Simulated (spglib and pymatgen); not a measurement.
Space group P2₁/c (No. 14); a = 7.668 Å, b = 6.275 Å, c = 9.682 Å, α = γ = 90.00°, β = 108.44°

```csv
atom,site,symmetry,x,y,z
Rb,4e,1,0.2631,0.2572,0.2811
H,4e,1,0.6358,0.2636,0.1633
H,2a,-1,0.0000,0.0000,0.0000
H,2c,-1,0.0000,0.0000,0.5000
P,4e,1,0.2418,0.7542,0.0194
O,4e,1,0.5986,0.2406,0.0526
O,4e,1,0.6683,0.3094,0.3213
O,4e,1,0.9034,0.0779,0.0635
O,4e,1,0.8453,0.4731,0.0054
```

Task: Do the factor-group analysis of the Γ-point phonons.

Result: Point group 2/m, 32 atoms in the primitive cell, 96 modes. Γ = 21Ag + 21Bg + 27Au + 27Bu. Acoustic: Au + 2Bu. IR active: 26Au + 25Bu. Raman active: 21Ag + 21Bg. Silent: none. (Labels as in phonopy's character tables, standard setting.)

Coordinates from mp-703528 of the Materials Project (computed, not measured). Worked out with spglib and pymatgen to 0.01 Å.
